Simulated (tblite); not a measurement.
p-xylylene (C$_{8}$H$_{8}$), singlet, geometry from GFN2-xTB; GFN1-xTB run with tblite.

tblite was given this input:
```
$ tblite run mol.xyz --method gfn1 --charge 0 --spin 0 --guess eeq --json tblite.json --no-restart

# file mol.xyz
16

C     -2.78045275     0.04305073    -0.02230779
C     -1.43446936     0.02221040    -0.01150886
C     -0.69142123    -1.12919981     0.45459980
C      0.64875149    -1.14995017     0.46535211
C      1.43446936    -0.02221040     0.01150886
C      2.78045275    -0.04305073     0.02230779
C      0.69142123     1.12919981    -0.45459980
C     -0.64875149     1.14995017    -0.46535211
H     -3.36033028    -0.79828724     0.31628819
H     -3.32850064     0.90185278    -0.36995321
H     -1.26177444    -1.98121579     0.79752308
H      1.18688088    -2.01912919     0.81716883
H      3.36033028     0.79828724    -0.31628819
H      3.32850064    -0.90185278     0.36995321
H      1.26177444     1.98121579    -0.79752308
H     -1.18688088     2.01912919    -0.81716883
```

Output, abridged:

```
xTB calculator
 | screened Coulomb repulsion
 | Coulomb electrostatics
 |  * isotropic Klopman-Ohno-Mataga-Nishimoto electrostatics
 |  * onsite third-order electrostatics
 | DFT-D3(BJ) dispersion correction

halogen bonding energy    0.0000000000000E+00 Eh
repulsion energy          4.0483943981531E-01 Eh
dispersion energy        -7.3135480670737E-03 Eh
number of electrons       4.0000000000000E+01 e
integral cutoff           1.9731147476801E+01 bohr

------------------------------------------------------------
  cycle        total energy    energy error   density error
------------------------------------------------------------
      1     -21.11287981945  -2.1510406E+01   6.7705011E-01
      2     -21.14541366399  -3.2533845E-02   4.0800934E-01
      3     -21.13889084724   6.5228168E-03   7.8888516E-02
      4     -21.14909119836  -1.0200351E-02   1.5117950E-02
      5     -21.14929653617  -2.0533781E-04   1.5200023E-03
      6     -21.14930027390  -3.7377359E-06   1.3749994E-04
      7     -21.14930028947  -1.5566474E-08   4.3865047E-05
      8     -21.14930029308  -3.6136250E-09   1.0442737E-06
------------------------------------------------------------

electronic energy        -2.1546826184833E+01 Eh
total energy             -2.1149300293085E+01 Eh

Post processing:
 | Mayer-Wiberg bond orders

[Info] JSON dump of results written to 'tblite.json'
```
